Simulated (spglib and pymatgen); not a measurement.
The cell below is in an arbitrary setting: basis, origin, orientation and order of atoms are not standard.

```yaml
crystal:
  lattice:
    - [4.27219, -2.29041, 2.10437]
    - [2.36156, 7.42010, -3.35348]
    - [1.49919, 7.46438, 5.08068]
  atoms:
    - { symbol: In, position: [0.10723, 0.35244, 0.22533] }
    - { symbol: In, position: [0.35723, 0.85244, 0.64199] }
    - { symbol: In, position: [0.60723, 0.35244, 0.72533] }
    - { symbol: In, position: [0.85723, 0.85244, 0.14199] }
    - { symbol: Tm, position: [0.60723, 0.35244, 0.39199] }
    - { symbol: Tm, position: [0.98223, 0.10244, 0.68366] }
    - { symbol: Tm, position: [0.10723, 0.35244, 0.89199] }
    - { symbol: Tm, position: [0.73223, 0.60244, 0.93366] }
    - { symbol: Tm, position: [0.48223, 0.10244, 0.18366] }
    - { symbol: Tm, position: [0.35723, 0.85244, 0.97533] }
    - { symbol: Tm, position: [0.23223, 0.60244, 0.43366] }
    - { symbol: Tm, position: [0.85723, 0.85244, 0.47533] }
```

### Question
Reduce this cell to its standard setting and name the space group.

### Answer
Hexagonal, point group 6/mmm, Pearson symbol hP6; the primitive cell holds 6 atoms. Sites, in one of the equivalent choices of origin:

Space group P6₃/mmc (No. 194); a = 5.284 Å, b = 5.284 Å, c = 6.630 Å, α = 90.00°, β = 90.00°, γ = 120.00°

| atom | site | symmetry | x | y | z |
|---|---|---|---|---|---|
| Tm | 2a | -3m. | 0.0000 | 0.0000 | 0.0000 |
| Tm | 2d | -6m2 | 0.6667 | 0.3333 | 0.2500 |
| In | 2c | -6m2 | 0.3333 | 0.6667 | 0.2500 |

Coordinates from mp-21486 of the Materials Project (computed, not measured). (spglib and pymatgen; tolerance 0.01 Å.)
